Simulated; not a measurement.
Subject: the energy of the reaction as written. Reaction: cell B + cell C → cell A. The sign is products less reactants.

Cell A: a slab of composition Mo5S8 built on MoS2 (R3m) (0001), with 6 atoms on that crystal's sites, 13 atoms, oblique cell of 6.31 × 3.15 Å (17.2 Å²), symmetry P2/m, 9.9 Å thick under 15 Å of vacuum, in-plane vectors held at the crystal's; planes from bottom to top: S2 | Mo2 | S2 | Mo | S2 | Mo2 | S2; the host is a cell from a database of computed structures that this text hasn't matched to a measured one; partly filled levels (a metallic host or states in the gap) with PBE; spin state with PBE: run without spin, k-point mesh 6×11×1.
```
CELL_PARAMETERS angstrom
      6.30625     0.00000     0.00000
     -1.57656     2.73069     0.00000
      0.00000     0.00000    24.68649
ATOMIC_POSITIONS crystal
  Mo 0.16741 0.66738 0.36267
  S  0.33354 0.33360 0.30009
  S  0.31344 0.31376 0.43046
  Mo 0.34839 0.34819 0.63331
  S  0.17882 0.67859 0.69681
  S  0.15418 0.65391 0.56862
  Mo 0.65161 0.65181 0.36669
  S  0.82118 0.32141 0.30319
  S  0.84582 0.34609 0.43138
  Mo 0.83259 0.33262 0.63733
  S  0.66646 0.66640 0.69991
  S  0.68656 0.68624 0.56954
  Mo 0.00000 0.00000 0.50000
```

Cell B: a stack of composition Mo3S4 on the in-plane vectors of MoS2 (R3m) (0001), but not a cut of that crystal, 7 atoms, hexagonal cell of 3.15 Å (8.6 Å²), symmetry P-3m1, 10.1 Å thick under 15 Å of vacuum, so it may be strained; planes from bottom to top: S | Mo | S | Mo | S | Mo | S; a model cell; partly filled levels (a metallic host or states in the gap) with PBE; spin state with PBE: run without spin, k-point mesh 11×11×1.
```
CELL_PARAMETERS angstrom
      3.15313     0.00000     0.00000
     -1.57656     2.73069     0.00000
      0.00000     0.00000    24.68649
ATOMIC_POSITIONS crystal
  Mo 0.33333 0.66667 0.35734
  S  0.66667 0.33333 0.29558
  S  0.66667 0.33333 0.43015
  Mo 0.66667 0.33333 0.64266
  S  0.33333 0.66667 0.70442
  S  0.33333 0.66667 0.56985
  Mo 0.00000 0.00000 0.50000
```

Cell C: a slab of composition Mo2S4 built on MoS2 (R3m) (0001), with 5 atoms on that crystal's sites, 6 atoms, hexagonal cell of 3.15 Å (8.6 Å²), symmetry P-3m1, 9.2 Å thick under 15 Å of vacuum, in-plane vectors held at the crystal's; planes from bottom to top: (S | Mo | S) × 2; the host is a cell from a database of computed structures that this text hasn't matched to a measured one; spin state with PBE: run without spin, k-point mesh 11×11×1.
```xyz
6
Lattice="3.1531 0.0000 0.0000 -1.5766 2.7307 0.0000 0.0000 0.0000 24.6865" Properties=species:S:1:pos:R:3 pbc="T T T"
Mo     0.0000     1.8205     9.3145
S      1.5766     0.9102     7.7476
S      1.5766     0.9102    10.8799
Mo     1.5766     0.9102    15.3720
S      0.0000     1.8205    16.9389
S      0.0000     1.8205    13.8066
```

Computed with an electronic-structure code (plane waves, PAW), the program's default PAW set, cutoff 420 eV, 500 eV for r2SCAN. The structures are at rest with PBE+D3(BJ), within the held lattices; other levels are single points on them. HSE06 runs on coarser k-point meshes, mended by the PBE difference between the two meshes. Some cells are metallic or hold partly filled levels, where a hybrid on a coarse mesh is less sure. Neutral cells; Fermi-Dirac smearing of at most 0.05 eV in the solids, energies taken to zero width. The lattices are those relaxed with PBE+D3(BJ) or held as stated, so at other levels the solids can be strained, which adds to the spread. A dispersion term (D3(BJ), or D4 for r2SCAN) was computed beside these levels and is taken off wherever the name lacks it. Nuclei at rest; no vibrational terms. No structure search was made; lower ones may exist. No Hubbard U is applied. Values are for these cell sizes. The cells' k-point meshes differ in density, so the last digit is unsettled. Cell B has symmetry P-3m1 and got no random move, so less symmetric positions, which may lie lower, weren't tried. Cell C has symmetry P-3m1 and got no random move, so less symmetric positions, which may lie lower, weren't tried.

### Question
Predict the value from r2SCAN.

### Answer
0.84 eV, for cell B + cell C → cell A.

### Question
What do the other levels give, and how wide is the spread?

### Answer
```
Method      value (eV)  less r2SCAN
----------  ----------  -----------
PBE               0.88         0.04
PBE+D3(BJ)        1.00         0.16
r2SCAN+D4         0.86         0.02
HSE06             0.77        -0.07
```

The levels span 0.23 eV, from HSE06 (0.77) to PBE+D3(BJ) (1.00).

The program is an electronic-structure code.
